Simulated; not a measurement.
Rows from a G0W0 calculation on Cs3SrPb2Br9 (perovskite [001] superlattice) (P4/mmm) (G0W0 on PBEsol, plane waves, PAW; 2×2×2 mesh, 1068 empty bands, screening to 84 eV), in eV. Spin-orbit coupling is left out.

The structure was built from a prototype and need not be the compound's stable phase.

| row | k | band | start | Σx | Σc at the solution | Vxc |
| --- | --- | --- | --- | --- | --- | --- |
| A | (-0.500, -0.500, -0.500) | c1 | 5.101 | -7.944 | -3.500 | -12.059 |
| B | (-0.500, -0.500, -0.500) | v2 | 2.987 | -19.674 | 1.757 | -17.313 |
| C | (-0.500, -0.500, 0.000) | c1 | 5.109 | -8.018 | -3.497 | -12.131 |
| D | (-0.500, -0.500, 0.000) | v2 | 2.973 | -19.713 | 1.779 | -17.325 |
| E | (-0.500, -0.500, -0.500) | v1 | 3.276 | -19.429 | 1.448 | -17.452 |
| F | (-0.500, -0.500, 0.000) | v1 | 3.344 | -19.524 | 1.425 | -17.575 |

Q: Work out each quasiparticle level and how far it moved.

The quasiparticle equation reads E = start + Σx + Σc(E) − Vxc.

```csv
row,E (eV),shift (eV)
A,5.716,+0.615
B,2.384,−0.604
C,5.725,+0.617
D,2.364,−0.609
E,2.747,−0.529
F,2.819,−0.525
```

The gap over the computed points goes from 1.76 eV to 2.90 eV.

Limits: not at the basis limit; no spin-orbit coupling; coarse k mesh.

Measured cost: 18 min on 4 threads of Arm Neoverse V2, shared host (G0W0, PBEsol, Cs3SrPb2Br9, 15 atoms, k-mesh 2×2×2, cutoff 420 eV, 1068 empty bands, screening cutoff 84 eV, contour deformation).

[Paths, hosts, dates, memory and timing lines, banners, echoed tables and standing remarks are left out of the program output.]

[Logs are printed without paths, hosts, clocks, repeated set-up lines and the standing remarks that a program may print on its own settings, such as how far it seeks lower states.]

[Runs of the session that timed out or met a known fault of the program may be left out.]

[Cells called generated may have been cut or substituted from an entry of the Crystallography Open Database or the Materials Project.]

[Hosts, paths, dates, database ids (printed as entryN), source tags and the programs' standing remarks are cut or masked in the printed files.]
